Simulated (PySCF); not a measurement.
Gas-phase reaction: 2 GeH4 + GeF4 ⇌ 4 F + Ge3H8

Computed with PySCF and rigid-rotor harmonic-oscillator thermochemistry at 1 bar. † marks an energy on the PBE0/def2-TZVP geometry and frequencies; other levels use their own. MP2 freezes the core. Open shells (unrestricted): F (multiplicity 2, electronic degeneracy 6); the rest are closed-shell singlets. Spin-orbit splitting is ignored; it lowers the true energy and changes the entropy of F. B3LYP is the form with VWN-RPA correlation. Ge: all electrons, no relativistic terms. MP2 isn't extrapolated to the basis-set limit; its ΔH°(298 K) is 1565.0 kJ in def2-SVP and 1639.6 kJ in def2-TZVPP. The harmonic model lacks anharmonicity and excited electronic states, which grow with temperature; levels with a mode under 35 cm⁻¹ are left out. Internal rotation in Ge3H8 is treated as a harmonic vibration of one conformer, which makes the entropy rough.

ΔH° and ΔS° at 298 K: B3LYP/def2-TZVP† 1531 kJ, 291 J/K; MP2/def2-TZVPP† 1640 kJ, 291 J/K; PBE/def2-SVP 1601 kJ, 290 J/K; PBE0/def2-QZVP† 1514 kJ, 291 J/K; PBE0/def2-TZVP 1503 kJ, 291 J/K.

With the heat capacities included, give log10 K (1 bar) at 500, 800, 1000, 1200, 2000 K from B3LYP/def2-TZVP†, MP2/def2-TZVPP†, PBE/def2-SVP, PBE0/def2-QZVP†, PBE0/def2-TZVP.


| T (K) | B3LYP/def2-TZVP† | MP2/def2-TZVPP† | PBE/def2-SVP | PBE0/def2-QZVP† | PBE0/def2-TZVP |
|---|---|---|---|---|---|
| 500 | -144.5 | -155.9 | -151.9 | -142.7 | -141.6 |
| 800 | -84.2 | -91.3 | -88.8 | -83.0 | -82.3 |
| 1000 | -64.0 | -69.6 | -67.7 | -63.0 | -62.5 |
| 1200 | -50.4 | -55.2 | -53.6 | -49.7 | -49.2 |
| 2000 | -23.3 | -26.1 | -25.2 | -22.8 | -22.5 |
